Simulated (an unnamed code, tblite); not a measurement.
Bond stretch in Ga2, triplet. Each curve is given relative to its own lowest point near equilibrium.

```json
[
 {"R / Å": "2.16", "A": "56.5", "B": "56.8", "C": "52.9"},
 {"R / Å": "2.27", "A": "27.6", "B": "26.6", "C": "23.5"},
 {"R / Å": "2.43", "A": "23.0", "B": "13.0", "C": "5.9"},
 {"R / Å": "2.54", "A": "8.2", "B": "6.4", "C": "4.7"},
 {"R / Å": "2.61", "A": "3.1", "B": "2.4", "C": "3.7"},
 {"R / Å": "2.70", "A": "0.2", "B": "0.0", "C": "0.4"},
 {"R / Å": "2.74", "A": "0.0", "B": "0.0", "C": "0.0"},
 {"R / Å": "2.92", "A": "4.9", "B": "5.3", "C": "4.1"},
 {"R / Å": "3.02", "A": "10.5", "B": "10.8", "C": "9.2"},
 {"R / Å": "3.09", "A": "15.1", "B": "15.5", "C": "13.5"},
 {"R / Å": "3.34", "A": "34.5", "B": "36.6", "C": "31.6"},
 {"R / Å": "3.70", "A": "66.6", "B": "70.2", "C": "58.3"},
 {"R / Å": "4.12", "A": "94.5", "B": "105.9", "C": "83.6"},
 {"R / Å": "4.45", "A": "106.6", "B": "128.2", "C": "97.7"},
 {"R / Å": "4.95", "A": "115.6", "B": "151.7", "C": "—"},
 {"R / Å": "5.39", "A": "119.4", "B": "163.8", "C": "—"},
 {"R / Å": "5.95", "A": "121.8", "B": "171.0", "C": "—"},
 {"R / Å": "6.64", "A": "123.1", "B": "173.3", "C": "—"},
 {"R / Å": "7.30", "A": "123.7", "B": "173.8", "C": "—"},
 {"R / Å": "8.09", "A": "124.0", "B": "174.1", "C": "—"}
]
```

Energies in kJ/mol.

Task: Which curve belongs to which method? The methods are GFN2-xTB, 300 K electronic temperature in tblite 0.5.0; the unnamed code with SC NEVPT2 on CASSCF(6,8)/cc-pVQZ, cores with 3d frozen; CCSD(T) on ROHF/cc-pVQZ, cores with 3d frozen (unnamed code).

Result: A is ROCCSD(T); B is GFN2-xTB; C is NEVPT2.

A dash means that the run gave no value there, or that the column was ended at a point which the program doubted or which failed a test of continuity chosen for this set; such a test can also cut sound points.

The T1 diagnostic of CCSD on the restricted reference of ROCCSD(T) exceeds 0.045 at 3.34 to 3.70 Å. The natural occupations jump between 2.54 and 2.61 Å in the active space behind NEVPT2.
